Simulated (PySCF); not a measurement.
Gas-phase reaction: GeH4 + 2 Cl = GeH2Cl2 + H2

Method: PySCF energies (xtb for GFN2) plus ideal-gas RRHO corrections (1 bar). † marks an energy on the PBE0/def2-TZVP geometry and frequencies; other levels use their own. MP2 freezes the core. 6-31G* has spherical d functions here. Open shells (unrestricted): Cl (multiplicity 2, electronic degeneracy 6); the rest are closed-shell singlets. GFN2 has no spin-polarisation term. Spin-orbit splitting is ignored; it lowers the true energy and changes the entropy of Cl. B3LYP is the form with VWN-RPA correlation. Ge: all electrons, no relativistic terms. MP2 isn't extrapolated to the basis-set limit; its ΔH°(298 K) is -500.6 kJ in def2-SVP and -561.3 kJ in def2-TZVPP. The harmonic model lacks anharmonicity and excited electronic states, which grow with temperature; levels with a mode under 35 cm⁻¹ are left out.

```tsv
level	ΔE electronic, kJ	ΔH°(298 K), kJ	ΔS°(298 K), J/K	ΔG°(1400 K), kJ
B3LYP/6-31G*	-496	-498	-122	-334
B3LYP/def2-TZVP†	-510	-513	-123	-347
GFN2-xTB	-555	-566	-118	-409
MP2/def2-SVP†	-498	-501	-123	-335
PBE0/def2-QZVP†	-535	-537	-123	-372
LDA/def2-TZVP†	-620	-622	-123	-457
```
ΔH° is lowest at LDA/def2-TZVP† and highest at B3LYP/6-31G*. No reference value is set beside these.
